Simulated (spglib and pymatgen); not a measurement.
```
CELL_PARAMETERS angstrom
      8.33654    -2.20536     0.00000
      8.33654     2.20536     0.00000
     -6.70424     0.00000    10.57015
ATOMIC_POSITIONS crystal
  Nd 0.26700 0.26700 0.38670
  Nd 0.73300 0.73300 0.61330
  Nd 0.37000 0.37000 0.15930
  Nd 0.63000 0.63000 0.84070
  Mg 0.04010 0.04010 0.13920
  Mg 0.95990 0.95990 0.86080
  Mg 0.06210 0.06210 0.39650
  Mg 0.93790 0.93790 0.60350
  Mg 0.68990 0.68990 0.15460
  Mg 0.31010 0.31010 0.84540
  Mg 0.50000 0.50000 0.50000
  Ge 0.12020 0.12020 0.65160
  Ge 0.87980 0.87980 0.34840
  Ge 0.14850 0.14850 0.02500
  Ge 0.85150 0.85150 0.97500
  Ge 0.60840 0.60840 0.31150
  Ge 0.39160 0.39160 0.68850
```

**Question.** Write the same structure as an XYZ file.

**Answer.** 
```xyz
17
Lattice="8.3365 -2.2054 0.0000 8.3365 2.2054 0.0000 -6.7042 0.0000 10.5702" Properties=species:S:1:pos:R:3 pbc="T T T"
Nd     1.8592     0.0000     4.0875
Nd     8.1097     0.0000     6.4827
Nd     5.1011     0.0000     1.6838
Nd     4.8678     0.0000     8.8863
Mg    -0.2646     0.0000     1.4714
Mg    10.2335     0.0000     9.0988
Mg    -1.6228     0.0000     4.1911
Mg    11.5917     0.0000     6.3791
Mg    10.4663     0.0000     1.6341
Mg    -0.4974     0.0000     8.9360
Mg     4.9844     0.0000     5.2851
Ge    -2.3644     0.0000     6.8875
Ge    12.3332     0.0000     3.6826
Ge     2.3083     0.0000     0.2643
Ge     7.6605     0.0000    10.3059
Ge     8.0555     0.0000     3.2926
Ge     1.9133     0.0000     7.2776
```

Coordinates from mp-1188412 of the Materials Project (computed, not measured). Worked out with spglib and pymatgen to 0.01 Å.
